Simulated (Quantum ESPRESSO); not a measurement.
# Collinear magnetic orders of CrRh3 with Quantum ESPRESSO

Does CrRh3 prefer parallel or opposed moments, or none?

Method: PBE; plane waves with GBRV 1.5 PBE potentials, no spin-orbit coupling, in Quantum ESPRESSO 7.5.

## (1) Starting point

The structure is cubic, space group Pm-3m (No. 221). Conventional cell: a = 3.791 Å, b = 3.791 Å, c = 3.791 Å, α = 90.00°, β = 90.00°, γ = 90.00°. Nearest to Cr lie 12 Rh at 2.68 Å. Rh has 4 Cr at 2.68 Å and 8 Rh at 2.68 Å nearest. Farther neighbours are not listed.

The cell comes from Materials Project 2023-11-01, a database of computed structures, and need not be the stable phase.

## (2) Start 1: ferro +

The signs are those of the starting moments on the seeded atoms, the atoms that are given a moment.

ASE passes magmoms on as starting_magnetization. pw.x reads values of 1 or more as Bohr magnetons; where all are smaller, it reads them as fractions of the valence charge.

Input file pw.py:

```python
from ase import Atoms
from ase.calculators.espresso import Espresso, EspressoProfile

atoms = Atoms(['Cr', 'Rh', 'Rh', 'Rh'],
    cell=[[3.79055306, 0.0, 0.0],
         [0.0, 3.79055306, 0.0],
         [0.0, 0.0, 3.79055306]],
    scaled_positions=[[0.0, 0.0, 0.0],
         [0.0, 0.5, 0.5],
         [0.5, 0.5, 0.0],
         [0.5, 0.0, 0.5]],
    pbc=True,
    magmoms=[2.5, 0.0, 0.0, 0.0])
input_data = {
    'control': {'calculation': 'scf', 'prefix': 'pwscf', 'outdir': './tmp', 'disk_io': 'nowf'},
    'system': {'ecutwfc': 40.0, 'ecutrho': 280.0, 'nbnd': 40, 'occupations': 'smearing', 'smearing': 'fd', 'degauss': 0.00367493, 'nspin': 2},
    'electrons': {'conv_thr': 8e-09, 'electron_maxstep': 150, 'mixing_beta': 0.3},
}
atoms.calc = Espresso(
    profile=EspressoProfile(command='mpirun -n 2 pw.x -nk 2', pseudo_dir='pseudo'),
    pseudopotentials={'Cr': 'cr_pbe_v1.5.uspp.F.UPF', 'Rh': 'rh_pbe_v1.4.uspp.F.UPF'},
    input_data=input_data,
    kpts=(8, 8, 8),
    koffset=(0, 0, 0))
atoms.get_potential_energy()
energy = atoms.calc.results['free_energy']
print(f'free energy: {energy:.6f} eV')
print('site moments (muB):', atoms.get_magnetic_moments().round(3))
```

Run with:

```console
OMP_NUM_THREADS=1 python3 pw.py > pw.log
```

Log:

```text
free energy: -9376.188048 eV
site moments (muB): [ 1.958 -0.233 -0.233 -0.233]

--- espresso.pwo ---
Program PWSCF v.7.5 starts

Warning: card &CELL ignored
Warning: card &FCP ignored
Warning: card &RISM ignored

     Message from routine setup:
     using ibrav=0 with symmetry is DISCOURAGED, use correct ibrav instead

     K-points division:     npool     =       2
     Subspace diagonalization in iterative solution of the eigenvalue problem:

     G-vector sticks info
     --------------------
     sticks:   dense  smooth     PW     G-vecs:    dense   smooth      PW
     Sum        1137     657    213                28991    12533    2205

     Using Slab Decomposition

     bravais-lattice index     =            0
     lattice parameter (alat)  =       7.1631  a.u.
     unit-cell volume          =     367.5398 (a.u.)^3
     number of atoms/cell      =            4
     number of atomic types    =            2
     number of electrons       =        59.00
     number of Kohn-Sham states=           40
     kinetic-energy cutoff     =      40.0000  Ry
     charge density cutoff     =     280.0000  Ry
     scf convergence threshold =      8.0E-09
     mixing beta               =       0.3000
     number of iterations used =            8  plain     mixing
     Exchange-correlation=  SLA  PW   PBX  PBC
                           (   1   4   3   4   0   0   0)

     celldm(1)=   7.163107  celldm(2)=   0.000000  celldm(3)=   0.000000
     celldm(4)=   0.000000  celldm(5)=   0.000000  celldm(6)=   0.000000

     crystal axes: (cart. coord. in units of alat)
               a(1) = (   1.000000   0.000000   0.000000 )
               a(2) = (   0.000000   1.000000   0.000000 )
               a(3) = (   0.000000   0.000000   1.000000 )

     reciprocal axes: (cart. coord. in units 2 pi/alat)
               b(1) = (  1.000000  0.000000  0.000000 )
               b(2) = (  0.000000  1.000000  0.000000 )
               b(3) = (  0.000000  0.000000  1.000000 )

     PseudoPot. # 1 for Cr read from file:
     cr_pbe_v1.5.uspp.F.UPF
     Pseudo is Ultrasoft + core correction, Zval = 14.0
     Generated by new atomic code, or converted to UPF format
     Using radial grid of  857 points,  6 beta functions with:
                l(1) =   0
                l(2) =   0
                l(3) =   1
                l(4) =   1
                l(5) =   2
                l(6) =   2
     Q(r) pseudized with  8 coefficients,  rinner =    0.950   0.950   0.950
                                                       0.950   0.950

     PseudoPot. # 2 for Rh read from file:
     rh_pbe_v1.4.uspp.F.UPF
     Pseudo is Ultrasoft + core correction, Zval = 15.0
     Generated by new atomic code, or converted to UPF format
     Using radial grid of  969 points,  7 beta functions with:
                l(1) =   0
                l(2) =   0
                l(3) =   1
                l(4) =   1
                l(5) =   2
                l(6) =   2
                l(7) =   2
     Q(r) pseudized with  8 coefficients,  rinner =    1.200   1.200   1.200
                                                       1.200   1.200

     atomic species   valence    mass     pseudopotential
     Cr               14.00    51.99610     Cr( 1.00)
     Rh               15.00   102.90550     Rh( 1.00)

     Starting magnetic structure
     atomic species   magnetization
     Cr              0.179
     Rh              0.000

     48 Sym. Ops., with inversion, found

   Cartesian axes

     site n.     atom                  positions (alat units)
         1        Cr     tau(   1) = (   0.0000000   0.0000000   0.0000000  )
         2        Rh     tau(   2) = (   0.0000000   0.5000000   0.5000000  )
         3        Rh     tau(   3) = (   0.5000000   0.5000000   0.0000000  )
         4        Rh     tau(   4) = (   0.5000000   0.0000000   0.5000000  )

     number of k points=    35  Fermi-Dirac smearing, width (Ry)=  0.0037
                       cart. coord. in units 2pi/alat
        k(    1) = (   0.0000000   0.0000000   0.0000000), wk =   0.0019531
        k(    2) = (   0.0000000   0.0000000   0.1250000), wk =   0.0117188
        k(    3) = (   0.0000000   0.0000000   0.2500000), wk =   0.0117188
        k(    4) = (   0.0000000   0.0000000   0.3750000), wk =   0.0117188
        k(    5) = (   0.0000000   0.0000000  -0.5000000), wk =   0.0058594
        [... 30 further k-points ...]

     Dense  grid:    28991 G-vectors     FFT dimensions: (  40,  40,  40)

     Smooth grid:    12533 G-vectors     FFT dimensions: (  30,  30,  30)

     Check: negative core charge=   -0.000002
     Generating pointlists ...
     new r_m :   0.2917 (alat units)  2.0893 (a.u.) for type    1
     new r_m :   0.2917 (alat units)  2.0893 (a.u.) for type    2

     Initial potential from superposition of free atoms

     starting charge      56.4997, renormalised to      59.0000

     negative rho (up, down):  9.131E-02 9.104E-02
     Starting wfcs are   46 randomized atomic wfcs

     Self-consistent Calculation

     iteration #  1     ecut=    40.00 Ry     beta= 0.30
     Davidson diagonalization with overlap
     ethr =  1.00E-02,  avg # of iterations =  2.7

     negative rho (up, down):  9.405E-02 9.418E-02

     total energy              =    -687.77874828 Ry
     estimated scf accuracy    <       5.65817391 Ry

     total magnetization       =     1.27 Bohr mag/cell
     absolute magnetization    =     1.91 Bohr mag/cell

     iteration #  2     ecut=    40.00 Ry     beta= 0.30
     Davidson diagonalization with overlap
     ethr =  9.59E-03,  avg # of iterations =  2.0

     negative rho (up, down):  9.314E-02 9.319E-02

     total energy              =    -688.44677999 Ry
     estimated scf accuracy    <      11.36020528 Ry

     total magnetization       =     0.12 Bohr mag/cell
     absolute magnetization    =     0.22 Bohr mag/cell

     iteration #  3     ecut=    40.00 Ry     beta= 0.30
     Davidson diagonalization with overlap
     ethr =  9.59E-03,  avg # of iterations =  1.5

     negative rho (up, down):  9.396E-02 9.400E-02

     total energy              =    -689.06561575 Ry
     estimated scf accuracy    <       0.25280924 Ry

     total magnetization       =     1.35 Bohr mag/cell
     absolute magnetization    =     2.23 Bohr mag/cell

     [... further iterations left out ...]

     iteration # 15     ecut=    40.00 Ry     beta= 0.30
     Davidson diagonalization with overlap
     ethr =  4.75E-10,  avg # of iterations =  2.2

     negative rho (up, down):  9.414E-02 9.295E-02

     total energy              =    -689.13717093 Ry
     estimated scf accuracy    <       0.00000013 Ry

     total magnetization       =     1.34 Bohr mag/cell
     absolute magnetization    =     2.82 Bohr mag/cell

     iteration # 16     ecut=    40.00 Ry     beta= 0.30
     Davidson diagonalization with overlap
     ethr =  2.20E-10,  avg # of iterations =  1.5

     negative rho (up, down):  9.414E-02 9.295E-02

     total energy              =    -689.13717098 Ry
     estimated scf accuracy    <       0.00000002 Ry

     total magnetization       =     1.34 Bohr mag/cell
     absolute magnetization    =     2.83 Bohr mag/cell

     iteration # 17     ecut=    40.00 Ry     beta= 0.30
     Davidson diagonalization with overlap
     ethr =  3.50E-11,  avg # of iterations =  1.5

     negative rho (up, down):  9.414E-02 9.295E-02

     total energy              =    -689.13717098 Ry
     estimated scf accuracy    <       0.00000002 Ry

     total magnetization       =     1.34 Bohr mag/cell
     absolute magnetization    =     2.83 Bohr mag/cell

     iteration # 18     ecut=    40.00 Ry     beta= 0.30
     Davidson diagonalization with overlap
     ethr =  2.91E-11,  avg # of iterations =  1.7

     negative rho (up, down):  9.414E-02 9.295E-02

     Magnetic moment per site  (integrated on atomic sphere of radius R)
     atom   1 (R=0.292)  charge= 12.5063  magn=  1.9579
     atom   2 (R=0.292)  charge= 13.2114  magn= -0.2326
     atom   3 (R=0.292)  charge= 13.2114  magn= -0.2326
     atom   4 (R=0.292)  charge= 13.2114  magn= -0.2326

     End of self-consistent calculation

     [... lines left out ...]
     the Fermi energy is    20.1775 ev

!    total energy              =    -689.13717099 Ry
     estimated scf accuracy    <          1.7E-10 Ry
     smearing contrib. (-TS)   =      -0.00223541 Ry
     internal energy E=F+TS    =    -689.13493558 Ry

     The total energy is F=E-TS. E is the sum of the following terms:
     one-electron contribution =    -134.22605827 Ry
     hartree contribution      =     114.66679393 Ry
     xc contribution           =    -112.32206305 Ry
     ewald contribution        =    -557.25360819 Ry

     total magnetization       =     1.34 Bohr mag/cell
     absolute magnetization    =     2.83 Bohr mag/cell

     convergence has been achieved in  18 iterations

=------------------------------------------------------------------------------=
   JOB DONE.
=------------------------------------------------------------------------------=
```

Wall time 56 s (2 MPI ranks of Arm Neoverse V2, shared host); peak memory 0.41 GiB.

Spin moment in the atom's sphere by atom:

```
atom  spin moment in the atom's sphere (μB)
 Cr1                                   1.96
 Rh2                                  -0.23
 Rh3                                  -0.23
 Rh4                                  -0.23
```

This step gave:

```yaml
smearing_term_ts: 0.03041 eV
magnetization: 1.336 μB
absolute_magnetization: 2.827 μB
final_state: ferrimagnetic
```

(Part 1 of 2 ends here.)

[Logs and program files are shortened in this print: banners, set-up blocks, solver, clock and traceback lines can be left out without a mark of their own.]

[Logs are printed without paths, hosts, clocks, repeated set-up lines and the standing remarks that a program may print on its own settings, such as how far it seeks lower states.]

[Hosts, paths, dates, database ids (printed as entryN), source tags and the programs' standing remarks are cut or masked in the printed files.]

[Where a cell is said to come from a database of computed structures, the database is the Materials Project.]
